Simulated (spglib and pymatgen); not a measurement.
Space group P-1 (No. 2); a = 6.967 Å, b = 7.898 Å, c = 8.836 Å, α = 107.27°, β = 108.86°, γ = 100.66°

```
atom  site  symmetry       x       y       z
----  ----  --------  ------  ------  ------
Na      2i         1  0.2545  0.3047  0.4509
Co      2i         1  0.8892  0.1679  0.0611
Co      2i         1  0.4521  0.6485  0.1373
As      2i         1  0.0141  0.3759  0.7934
As      2i         1  0.4537  0.2554  0.1663
As      2i         1  0.7642  0.0756  0.3793
O       2i         1  0.1564  0.7127  0.1257
O       2i         1  0.5659  0.1980  0.0190
O       2i         1  0.7262  0.6004  0.0842
O       2i         1  0.3774  0.1257  0.6278
O       2i         1  0.6023  0.2230  0.3612
O       2i         1  0.4794  0.4819  0.2751
O       2i         1  0.0239  0.4363  0.2525
O       2i         1  0.9087  0.0795  0.2591
O       2i         1  0.2032  0.1092  0.1027
O       2i         1  0.0290  0.7984  0.4099
```

Q: How many optical modes are there at Γ, of which symmetry, and which show in IR and Raman spectra?

A: Point group -1, 32 atoms in the primitive cell, 96 modes. Γ = 48Ag + 48Au. Acoustic: 3Au. IR active: 45Au. Raman active: 48Ag. Silent: none. (Labels as in phonopy's character tables, standard setting.)

Coordinates from mp-1194999 of the Materials Project (computed, not measured). Worked out with spglib and pymatgen to 0.01 Å.
